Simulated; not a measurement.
Output of an unnamed-code run (abridged):

```
WARN dft: RAYON_NUM_THREADS=1 ignored (pool sized by the plan → 1); use --threads N
Pseudopotentials: kind: paw
Pseudopotential: Al, paw, valence charge 3
Pseudopotential: Ni, paw, valence charge 18
Crystal: 4 atoms, lattice volume = 46.185 Å³
Basis set: ecut = 420.4159175005146 eV, 895 PW (Γ), exchange–correlation on 48×48×48 points (8 copies of the dense FFT grid, shifted against one another)
Bands: 36, of which v1, the nominal top of the filled ones, is band 29 counted from 1 (28 counted from 0)
Symmetry: 8 space group operations
Space group: P4mm (ITA 99), of the structure as read, at distance tolerance 3.6e-5 Å
Magnetic group: BNS 99.163 (UNI 823), of the structure as read, at distance tolerance 3.6e-5 Å
k-points: 40 of 343 (time reversal used)
Initial density: superposition of atomic densities (chi_scale 0.1, normalization cell)
Starting moments: Σ|m| = 1.5 μB on 3 of 4 sites
Initial wavefunctions: pseudopotential atomic-orbital guess
Eigensolver: davidson
Functional: x = pbe(κ = 0.804, μ = 0.2195149727645171), c = pbe(β = 0.06672455060314922)
iter 1 solved again at ethr=2.66e-3 eV; its pass at ethr=3.10e-3 eV (dr2=1.51e0 eV) is discarded
SCF iter   1: F=—  HF=-18055.507395 eV  |F-HF|=—  |Δ(HF+E_count)|=         —  Δρ=4.69e-2 (↑4.69e-2 ↓3.49e-2)  dr2=1.52e0  dr2_m=8.59e-2  M=0.949 μB ∫|m|=1.127 μB  β_m=0.30  ethr=2.66e-3  ⟨swp⟩=1.3  Hψ=13365  notcnv=0
Mixer restart at iter 1: flushing history
all-band conjugate gradients solve this SCF's bands
preconditioner: auto → Kerker (q_TF=auto, 2.826 Å⁻¹)
spin=Collinear: Kerker preconditioning applied to the charge; magnetization (m = ρ↑ − ρ↓) channel mixes plain (no charge-response kernel on spin).
SCF iter   2: F=—  HF=-18055.317983 eV  |F-HF|=—  |Δ(HF+E_count)|=   1.89e-1  Δρ=2.67e-2 (↑1.38e-2 ↓2.67e-2)  dr2=4.35e-1  dr2_m=3.23e-2  M=0.988 μB ∫|m|=1.159 μB  β_m=0.29  ethr=2.66e-3  ⟨swp⟩=2.1  Hψ=4486  notcnv=0
SCF iter   3: F=—  HF=-18056.299811 eV  |F-HF|=—  |Δ(HF+E_count)|=   9.82e-1  Δρ=2.33e-2 (↑1.12e-2 ↓2.33e-2)  dr2=4.06e-1  dr2_m=2.68e-2  M=0.945 μB ∫|m|=1.133 μB  β_m=0.19  ethr=7.62e-4  ⟨swp⟩=2.0  Hψ=3936  notcnv=0  defer=150
SCF iter   4: F=—  HF=-18056.991907 eV  |F-HF|=—  |Δ(HF+E_count)|=   6.92e-1  Δρ=1.88e-2 (↑8.73e-3 ↓1.88e-2)  dr2=2.96e-1  dr2_m=1.98e-2  M=0.917 μB ∫|m|=1.114 μB  β_m=0.25  ethr=7.13e-4  ⟨swp⟩=2.0  Hψ=3302  notcnv=0  defer=150
SCF iter   5: F=—  HF=-18057.896562 eV  |F-HF|=—  |Δ(HF+E_count)|=   9.05e-1  Δρ=8.97e-3 (↑7.03e-3 ↓8.97e-3)  dr2=8.80e-2  dr2_m=6.93e-3  M=0.895 μB ∫|m|=1.096 μB  β_m=0.81  ethr=5.19e-4  ⟨swp⟩=2.4  Hψ=4831  notcnv=0  defer=146
SCF iter   6: F=—  HF=-18058.386859 eV  |F-HF|=—  |Δ(HF+E_count)|=   4.90e-1  Δρ=4.27e-3 (↑4.27e-3 ↓3.22e-3)  dr2=6.99e-3  dr2_m=5.07e-3  M=0.798 μB ∫|m|=1.008 μB  β_m=0.76  ethr=1.54e-4  ⟨swp⟩=2.7  Hψ=4989  notcnv=0  defer=150
SCF iter   7: F=—  HF=-18058.377902 eV  |F-HF|=—  |Δ(HF+E_count)|=   8.96e-3  Δρ=5.44e-3 (↑5.44e-3 ↓4.06e-3)  dr2=2.40e-2  dr2_m=2.48e-4  M=0.797 μB ∫|m|=1.003 μB  β_m=0.76  ethr=1.23e-5  ⟨swp⟩=2.0  Hψ=5163  notcnv=0  defer=151
SCF iter   8: F=—  HF=-18058.382932 eV  |F-HF|=—  |Δ(HF+E_count)|=   5.03e-3  Δρ=8.33e-4 (↑8.33e-4 ↓6.71e-4)  dr2=5.78e-4  dr2_m=4.68e-5  M=0.795 μB ∫|m|=0.997 μB  β_m=0.65  ethr=1.23e-5  ⟨swp⟩=2.2  Hψ=4889  notcnv=0  defer=150
SCF iter   9: F=—  HF=-18058.383029 eV  |F-HF|=—  |Δ(HF+E_count)|=   9.69e-5  Δρ=5.32e-4 (↑5.32e-4 ↓3.35e-4)  dr2=2.32e-4  dr2_m=1.41e-5  M=0.796 μB ∫|m|=0.997 μB  β_m=0.63  ethr=1.01e-6  ⟨swp⟩=2.1  Hψ=4143  notcnv=0  defer=150
SCF iter  10: F=—  HF=-18058.383242 eV  |F-HF|=—  |Δ(HF+E_count)|=   2.12e-4  Δρ=2.72e-4 (↑2.72e-4 ↓2.69e-4)  dr2=9.92e-5  dr2_m=3.41e-7  M=0.797 μB ∫|m|=0.997 μB  β_m=0.81  ethr=4.07e-7  ⟨swp⟩=2.0  Hψ=3743  notcnv=0  defer=150
SCF iter  11: F=—  HF=-18058.383318 eV  |F-HF|=—  |Δ(HF+E_count)|=   7.65e-5  Δρ=1.14e-4 (↑7.13e-5 ↓1.14e-4)  dr2=1.11e-5  dr2_m=2.42e-7  M=0.798 μB ∫|m|=0.997 μB  β_m=0.90  ethr=1.74e-7  ⟨swp⟩=2.0  Hψ=3914  notcnv=0  defer=150
SCF iter  12: F=—  HF=-18058.383319 eV  |F-HF|=—  |Δ(HF+E_count)|=   1.03e-6  Δρ=6.49e-6 (↑6.13e-6 ↓6.49e-6)  dr2=4.96e-8  dr2_m=1.82e-10  M=0.798 μB ∫|m|=0.997 μB  β_m=0.95  ethr=1.94e-8  ⟨swp⟩=2.0  Hψ=4067  notcnv=0  defer=150
SCF iter  13: F=-18058.383319 eV  HF=-18058.383319 eV  |F-HF|=1.69e-8  |Δ(HF+E_count)|=   2.36e-8  Δρ=4.93e-6 (↑3.12e-6 ↓4.93e-6)  dr2=2.02e-8  dr2_m=4.17e-10  M=0.798 μB ∫|m|=0.997 μB  ethr=8.70e-11  ⟨swp⟩=8.1  Hψ=12977  notcnv=0
SCF 1 converged in 13 iterations: F = -18058.383319 eV  dr2 = 2.02e-8
SCF converged after 13 iterations
Magnetization: 0.7978 μB (28.8989 up, 28.1011 down)
Absolute magnetization: 0.9980 μB (∫|ρ↑−ρ↓|, with the PAW one-centre terms)
Spin contamination: 0.0132 ħ² per cell (⟨S²⟩ above its minimum at these occupations)
Per-site moments (μB) at R_I (Å): [(-0.016332691561071217, 1.0320285344250388), (0.29562974456977964, 1.0320285344250388), (0.29562974456977936, 1.0320285344250388), (0.2956868689839843, 1.0465096392630637)]
Free energy (F): -18058.383319 eV
Harris-Foulkes:  -18058.383319 eV  (|F-HF|=1.69e-8)
Internal energy: -18058.366994 eV  (E = F + TS)
E sigma→0 (E₀):  -18058.375156 eV
Entropy (-TS):   -0.016326 eV (-4.081 meV/atom)
Fermi energy:    15.388684 eV
--- Per-component energies (eV) ---
  E_band       = -956.304444
  E_kinetic    = 874.784844
  E_local      = -12114.496231  (includes V_loc(G=0)·N_el)
  E_nonlocal   = 1918.268975
  E_hartree    = 5154.818563
  E_xc         = -295.641105
  E_vxc        = -358.984610  (∫ρ·V_xc dr)
  E_paw        = -5359.675982  (= ΣΔE_a)
  E_vpaw       = -1585.497948  (= ΣTr[D̂ρ^β])
  E_aug_tail   = 0.001617  (compensation charges beyond the density's cutoff)
  E_ewald      = -8236.427676
  E_smearing   = -0.016326  (= −TS)
  E_closure    = 0.000000  (closes the sum)
  Σ components = -18058.383319   (vs F -18058.383319, Δ=0.00e0)
--- Forces (eV/Å), atoms counted from 1 ---
  atom   1  Al    -0.00000000     0.00000000    -0.35411946
  atom   2  Ni    -0.00000000     0.00000000     0.18361753
  atom   3  Ni     0.00000000     0.00000000     0.18361753
  atom   4  Ni     0.00000000     0.00000000    -0.01310534
  max |Σ_I F_I| component: 1.03e-5 eV/Å
--- Stress (GPa, compression-positive) ---
       -3.000362       0.000000       0.000000
        0.000000      -3.000362       0.000000
        0.000000       0.000000      -2.994446
  P = ⅓ Tr σ = -2.9984 GPa (-29.984 kbar)
  The stress holds the Pulay correction. Without it, at fixed plane waves, as pw.x and ABINIT print it: P = -3.0540 GPa
--- Band table (eV; the first three rows and the last of 80) ---
  k-point 0 ↑: bands = ["-87.7324", "-87.7068", "-87.7063", "-48.1731", "-48.1731", "-48.1730", "-48.1029", "-48.1028", "-48.1028", "-48.0524", "-48.0524", "-48.0523", "5.5372", "11.1700", "11.8198", "11.8256", "12.1556", "12.1557", "12.1557", [...]
  k-point 1 ↑: bands = ["-87.7313", "-87.7074", "-87.7068", "-48.1698", "-48.1698", "-48.1674", "-48.1037", "-48.1037", "-48.1031", "-48.0584", "-48.0549", "-48.0549", "5.7816", "11.2192", "11.6744", "11.9761", "12.1947", "12.1947", "12.2101", [...]
  k-point 2 ↑: bands = ["-87.7283", "-87.7104", "-87.7068", "-48.1613", "-48.1613", "-48.1516", "-48.1064", "-48.1064", "-48.1036", "-48.0753", "-48.0607", "-48.0607", "6.4975", "10.6339", "11.6932", "12.2966", "12.2966", "12.3485", "12.3731", [...]
  k-point 39 ↓: bands = ["-87.3443", "-87.3432", "-87.3419", "-47.8289", "-47.8272", "-47.8267", "-47.7861", "-47.7298", "-47.7283", "-47.7277", "-47.6399", "-47.6393", "9.8545", "11.3443", "11.7440", "11.7475", "13.1510", "13.1622", "13.1693", [...]
```

The structure:

```xyz
4
Lattice="3.5878 0.0000 0.0000 0.0000 3.5878 0.0000 0.0000 0.0000 3.5878" Properties=species:S:1:pos:R:3 pbc="T T T"
Al     0.0000     0.0000     0.0500
Ni     0.0000     1.7939     1.7939
Ni     1.7939     0.0000     1.7939
Ni     1.7939     1.7939     0.0000
```
Moments meant for the start (each program seeds them in its own way; μB, in the order of the atoms Al Ni Ni Ni): 0.0 0.5 0.5 0.5.

Question: What input produced this log?

Answer: Other spellings and defaults could give the same log, and not every line can be read from it. The input that was run (DFT, PBE, plane waves, default PAW files):

Input for the unnamed code:
```yaml
crystal:
  lattice:
    - [3.587850, 0.000000, 0.000000]
    - [0.000000, 3.587850, 0.000000]
    - [0.000000, 0.000000, 3.587850]
  atoms:
    - { symbol: Al, position: [0.000000, 0.000000, 0.013936] }
    - { symbol: Ni, position: [0.000000, 0.500000, 0.500000], spin: 0.5 }
    - { symbol: Ni, position: [0.500000, 0.000000, 0.500000], spin: 0.5 }
    - { symbol: Ni, position: [0.500000, 0.500000, 0.000000], spin: 0.5 }
basis:
  ecutwfc: 30.9 Ry
kpoints:
  mp_grid: { grid: [7, 7, 7] }
hamiltonian:
  xc: pbe
  pseudopotentials: { kind: paw }
magnetization:
  spin_polarized: true
scf:
  occupations: { method: gaussian, width: 0.0073 Ry }
output:
  forces: true
  eigenvalues: true
  stress: true
```

The starting cell has typed, rounded lattice constants, without a prior relaxation at this level. Its lattice was rescaled by up to half a per cent. One atom was moved a little off its site on purpose. The magnetic order is the one reached from the typed start; others were not searched systematically. The unnamed code's pressure includes its estimate of the finite-basis (Pulay) stress.

The unnamed code is an electronic-structure program.
